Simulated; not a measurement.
Band structure of MnO2 (P4_2/mnm, 6 atoms in the cell).

```xyz
6
Lattice="4.3164 0.0000 0.0000 0.0000 4.3164 0.0000 0.0000 0.0000 2.8123" Properties=species:S:1:pos:R:3 pbc="T T T"
Mn     0.0000     0.0000     0.0000
Mn     2.1582     2.1582     1.4062
O      1.3161     1.3161     0.0000
O      3.0002     3.0002     0.0000
O      0.8420     3.4743     1.4062
O      3.4743     0.8420     1.4062
```
Moments meant for the start (each program seeds them in its own way; μB, in the order of the atoms Mn Mn O O O O): 4.0 4.0 0.0 0.0 0.0 0.0.

Method: PBE (plane waves, PAW).

Settings: basis.ecutwfc = 420 eV; kpoints.mp_grid.grid = 5 5 8; hamiltonian.xc = pbe; hamiltonian.pseudopotentials = {kind: paw} (the program's default PAW files); magnetization.spin_polarized = true; scf.occupations.method = fermi_dirac; scf.occupations.width = 0.1 eV; kpoints.band_path.npoints = 8.

The starting cell comes from a database of computed structures (which also holds hypothetical and non-ambient phases and stackings), without a prior relaxation at this level. Its lattice was rescaled by a random factor within 2.5 % of one. The magnetic order is the one reached from the typed start; others were not searched systematically. The program warned that, by what it read of turns of the moments, another magnetic order lies lower.

Levels in eV from the Fermi level, bands 27 to 34 of the first spin channel:
```csv
point,27,28,29,30,31,32,33,34
Γ,-1.54,-1.54,-0.95,-0.11,0.03,2.96,2.96,3.77
X,-1.52,-1.52,-0.77,-0.77,2.45,2.45,2.69,2.69
M,-2.48,-2.48,-0.08,-0.08,1.75,1.75,2.93,2.93
Z,-1.22,-1.22,-0.22,-0.22,1.50,1.50,1.98,1.98
R,-2.23,-2.23,-0.09,-0.09,0.47,0.47,3.53,3.53
A,-1.25,-1.25,-0.90,-0.90,2.01,2.01,2.15,2.15
```

Bands cross the Fermi level along this path, so the cell is metallic at this level.

The net moment of the cell came out as 5.85 μB.

Keys are those of the program.
